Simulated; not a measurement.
Quick settings and what they miss: LaN (P1, 4 atoms in the cell)

Self-consistent single point.

```yaml
crystal:
  lattice:
    - [4.45848, 0.00000, 0.00000]
    - [0.00000, 4.45848, 0.00000]
    - [0.00000, 0.00000, 3.75611]
  atoms:
    - { symbol: La, position: [0.49954, 0.99342, 0.26356] }
    - { symbol: La, position: [0.00775, 0.49859, 0.74658] }
    - { symbol: N, position: [0.49750, 0.50580, 0.99855] }
    - { symbol: N, position: [0.99521, 0.00219, 0.99131] }
```

Method: LDA (PW92), default PAW files made with PBE (plane waves).

Base settings: basis.ecutwfc = 30.9 Ry; kpoints.mp_grid.grid = 4 4 5; hamiltonian.xc = lda; hamiltonian.pseudopotentials = {kind: paw} (the program's default PAW files); scf.occupations.method = fixed.

Tight run (finer mesh or higher cutoff; not a proven limit): basis.ecutwfc: 30.9 Ry → 43.4 Ry; kpoints.mp_grid.grid: 4 4 5 → 6 6 7; scf.convergence.dr2_threshold: default (1e-07 eV) → 1e-09 eV. It gave top of the valence band (on the code's own zero) 11.44 eV; gap on the k-point mesh 1.61 eV; pressure -5.93 GPa; largest force (vector length) 0.378 eV/Å.

Quick runs, as changes from the base:
- A: the base itself
- B: basis.ecutwfc: 30.9 Ry → 24.6 Ry; kpoints.mp_grid.grid: 4 4 5 → 2 2 2; hamiltonian.xc: lda → pbesol; scf.convergence.dr2_threshold: default (1e-07 eV) → 0.0001 eV [PBEsol]
- C: basis.ecutwfc: 30.9 Ry → 18.4 Ry; kpoints.mp_grid.grid: 4 4 5 → 3 3 3; hamiltonian.xc: lda → pbesol; kpoints.mp_grid.shift: default → 0.5 0.5 0.5; scf.convergence.dr2_threshold: default (1e-07 eV) → 0.001 eV [PBEsol]
- D: basis.ecutwfc: 30.9 Ry → 24.6 Ry; kpoints.mp_grid.grid: 4 4 5 → 6 6 6
- E: kpoints.mp_grid.grid: 4 4 5 → 2 2 2; hamiltonian.xc: lda → b3lyp [B3LYP]
- F: kpoints.mp_grid.grid: 4 4 5 → 4 4 4; hamiltonian.xc: lda → hse06 [HSE06]

Dashes: energy of B, C, E, F, another energy zero; count of E, F, another kind of functional, whose work the count does not hold.

Gaps are read on each run's own mesh, which may miss the band edges.

† marks runs with another functional, U, potentials or spin treatment: their distance from the tight run is not a convergence error alone.

The count of work is k-points × plane waves × bands × iterations; it is no time. 

Pressures in the table are the program's without its Pulay estimate, at a fixed set of plane waves; the tight run's value above holds the estimate.

The starting cell comes from a database of computed structures (which also holds hypothetical and non-ambient phases and stackings), without a prior relaxation at this level. Its atoms were displaced at random from the sites of space group no. 129. In the base run, with a pressure of about -6 GPa the cell is away from its equilibrium volume at this level.

| run | energy less tight (meV/atom) | pressure less tight (GPa) | largest miss in a force vector (eV/Å) | gap on the mesh less tight (eV) | count of work / tight |
|---|---|---|---|---|---|
| A | 1.9 | -0.36 | 0.019 | 0.000 | 0.17 |
| B† | – | -0.35 | 0.523 | 0.222 | 0.018 |
| C† | – | -21.20 | 0.202 | 0.573 | 0.020 |
| D | 61.8 | -3.60 | 0.010 | -0.004 | 0.33 |
| E† | – | 9.25 | 0.435 | 1.614 | – |
| F† | – | 4.47 | 0.073 | 0.834 | – |

Among the runs at the tight run's level, the energy misses run from 1.9 to 61.8 meV/atom.

Left out of this page: 2 runs of the series outside the window shown, repeating another row's setting, or not comparable.

Keys are those of the program.
